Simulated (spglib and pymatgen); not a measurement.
An unreduced description of a crystal follows.

```
CELL_PARAMETERS angstrom
      4.54733    -2.63666     9.62650
      0.75748    -6.57842     5.14112
      4.19416    -3.19890    -4.71117
ATOMIC_POSITIONS crystal
  Cs 0.84381 0.02664 0.73279
  Cs 0.52195 0.57126 0.05465
  Cs 0.32661 0.26660 0.24999
  Cs 0.00475 0.36570 0.57185
  Se 0.49612 0.72083 0.55170
  Se 0.21647 0.83902 0.36013
  Se 0.35244 0.36451 0.75294
  Se 0.63209 0.92340 0.94451
  Se 0.02490 0.19205 0.08048
  Se 0.82366 0.89329 0.22416
```

**Question.** Find the space group, the conventional cell and the occupied Wyckoff positions.

**Answer.** Orthorhombic, point group mm2, Pearson symbol oS20; the primitive cell holds 10 atoms. Sites, in one of the equivalent choices of origin:

Space group Cmc2₁ (No. 36); a = 8.0217 Å, b = 11.6503 Å, c = 8.3834 Å, α = β = γ = 90.00°

| atom | site | symmetry | x | y | z |
|---|---|---|---|---|---|
| Cs | 4a | m.. | 0.0000 | 0.4195 | 0.1800 |
| Cs | 4a | m.. | 0.0000 | 0.0977 | 0.9572 |
| Se | 8b | 1 | 0.2356 | 0.1638 | 0.3335 |
| Se | 4a | m.. | 0.0000 | 0.2078 | 0.4949 |

Structure: Materials Project mp-7449, relaxed with DFT. (spglib and pymatgen; tolerance 0.01 Å.)
